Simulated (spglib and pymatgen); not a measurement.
```cif
data_H4Fe4O8
_chemical_formula_sum 'Fe4 H4 O8'
_space_group_name_H-M_alt 'Pnma'
_space_group_IT_number 62
_space_group_name_Hall '-P 2ac 2n'
_cell_length_a 9.96655
_cell_length_b 3.03063
_cell_length_c 4.60412
_cell_angle_alpha 90.000
_cell_angle_beta 90.000
_cell_angle_gamma 90.000
loop_
_space_group_symop_operation_xyz
  'x, y, z'
  '-x, -y, -z'
  '-x+1/2, -y, z+1/2'
  'x+1/2, y, -z+1/2'
  'x+1/2, -y+1/2, -z+1/2'
  '-x+1/2, y+1/2, z+1/2'
  '-x, y+1/2, -z'
  'x, -y+1/2, z'
loop_
_atom_site_label
_atom_site_type_symbol
_atom_site_symmetry_multiplicity
_atom_site_Wyckoff_symbol
_atom_site_fract_x
_atom_site_fract_y
_atom_site_fract_z
_atom_site_occupancy
Fe1 Fe 4 c 0.35678 0.25000 0.05739 1
H1 H 4 c 0.08993 0.25000 0.09924 1
O1 O 4 c 0.05595 0.25000 0.30209 1
O2 O 4 c 0.19517 0.25000 0.80688 1
```

### Question
Compute the powder pattern for Cu Kα radiation (λ = 1.54184 Å).

### Answer
Simulated powder pattern, Cu Kα, λ = 1.54184 Å (kinematic, ideal powder, no thermal factors, no anomalous dispersion; the 30 strongest lines at most, above 1 %, up to 2θ = 90°):

| 2θ (°) | I/Imax (%) | hkl |
|---|---|---|
| 17.80 | 9.4 | (200) |
| 21.26 | 100 | (101) |
| 26.35 | 16 | (201) |
| 33.26 | 42 | (301) |
| 34.64 | 25 | (210) |
| 35.46 | 9.5 | (011) |
| 36.05 | 22 | (400) |
| 36.63 | 82 | (111) |
| 39.95 | 10 | (211) |
| 41.20 | 20 | (401) |
| 45.02 | 6.1 | (311) |
| 47.22 | 6.2 | (410) |
| 50.63 | 16 | (112) |
| 51.46 | 4.8 | (411) |
| 53.24 | 37 | (212) |
| 54.25 | 10 | (402) |
| 57.41 | 13 | (312) |
| 58.98 | 28 | (511) |
| 61.16 | 14 | (020) |
| 61.54 | 7.0 | (502) |
| 63.42 | 8.1 | (203) |
| 63.91 | 15 | (610) |
| 65.52 | 7.4 | (121) |
| 68.54 | 6.6 | (013) |
| 69.05 | 7.4 | (701) |
| 71.42 | 8.2 | (321) |
| 73.09 | 4.8 | (420) |
| 79.95 | 6.8 | (413) |
| 84.79 | 4.9 | (104) |
| 86.18 | 4.7 | (422) |

Coordinates from mp-605437 of the Materials Project (computed, not measured). By spglib and pymatgen, symprec 0.01 Å.
